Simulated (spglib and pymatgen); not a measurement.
## RbVF3 in Pm-3m

Space group Pm-3m (No. 221); a = b = c = 4.1816 Å, α = β = γ = 90.00°

| atom | site | symmetry | x | y | z |
|---|---|---|---|---|---|
| Rb | 1a | m-3m | 0.0000 | 0.0000 | 0.0000 |
| V | 1b | m-3m | 0.5000 | 0.5000 | 0.5000 |
| F | 3c | 4/mm.m | 0.0000 | 0.5000 | 0.5000 |

**Question.** Describe the stacking of atomic layers parallel to (001) and the surface mesh of an ideal cut.

**Answer.** Surface mesh 4.182 Å × 4.182 Å, angle 90.0°, area 17.49 Å². The stacking repeats (up to a lateral shift) every 4.182 Å. Layers (atoms within 0.1 Å grouped), per mesh:

| layer | height (Å) | atoms | gap to next (Å) |
|---|---|---|---|
| 1 | 0.00 | F2 V | 2.09 |
| 2 | 2.09 | F Rb | 2.09 |

Structure: Materials Project mp-556424, relaxed with DFT. By spglib and pymatgen, symprec 0.01 Å.
